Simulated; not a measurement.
Troubleshooting the program: a failed run on Lu2ZnO4 (Fd-3m, 14 atoms in the cell). The aim is a self-consistent single point with DFT, PBE, plane waves, default PAW files.

Cell that was meant: a = 6.2958 Å, b = 6.2958 Å, c = 6.2958 Å, α = 60.00°, β = 60.00°, γ = 60.00°.

Part of the input:

Input for the program:
```yaml
    - [4.451775, 0.000000, 4.451775]
    - [4.451775, 4.451775, 0.000000]
  atoms:
    - { symbol: Lu, position_ang: [0.124997, 0.124997, 0.124997] }
    - { symbol: Lu, position_ang: [0.625002, 0.125001, 0.125001] }
    - { symbol: Lu, position_ang: [0.125001, 0.625002, 0.125001] }
    - { symbol: Lu, position_ang: [0.125001, 0.125001, 0.625002] }
    - { symbol: Zn, position_ang: [0.749999, 0.749999, 0.749999] }
    - { symbol: Zn, position_ang: [0.499997, 0.499997, 0.499997] }
    - { symbol: O, position_ang: [0.362597, 0.362597, 0.362597] }
    - { symbol: O, position_ang: [0.912204, 0.362602, 0.362602] }
    - { symbol: O, position_ang: [0.362602, 0.912204, 0.362602] }
    - { symbol: O, position_ang: [0.362602, 0.362602, 0.912204] }
    - { symbol: O, position_ang: [0.887399, 0.887399, 0.887399] }
    - { symbol: O, position_ang: [0.337801, 0.887399, 0.887399] }
    - { symbol: O, position_ang: [0.887399, 0.337801, 0.887399] }
    - { symbol: O, position_ang: [0.887399, 0.887399, 0.337801] }
basis:
  ecutwfc: 30.9 Ry
kpoints:
```

Output (repeated stretches shortened):

```
WARN dft: RAYON_NUM_THREADS=1 ignored (pool sized by the plan → 1); use --threads N
Pseudopotentials: kind: paw
Pseudopotential: Lu, paw, valence charge 25
Pseudopotential: Zn, paw, valence charge 12
Pseudopotential: O, paw, valence charge 6
Error: SCF: the overlap matrix is not positive definite, so this SCF or pass stopped before solving anything: energies and bands computed with it would not be physical. With PAW pseudopotential files every eigenvalue of that matrix must be above 0; at 19 of 19 k-points the lowest is not, and the worst, at k-point 17 (counted from zero), is -6.0e-1 (as computed, with no allowance for rounding). The cause is the files, the structure or the cutoff, not the eigensolver. Where the projector spheres of two atoms overlap (a projector without an augmentation charge has none), move the closest atoms apart or use files with smaller projector spheres; norm-conserving files [...]
```

Problem. From the messages shown, name the fault and mend the input.

Solution. The fault is this: fractional positions typed under position_ang; here the program stops on it instead of giving results. To fix it, make label and numbers agree, by changing either. The program stopped before any SCF iteration.

On the sound input: the starting cell was generated: these elements placed on a structure prototype, without a prior relaxation; it need not be a known phase or ordering of this composition. With a pressure of about 23 GPa the cell is away from its equilibrium volume at this level. Forces in this geometry exceed 1 eV/Å.
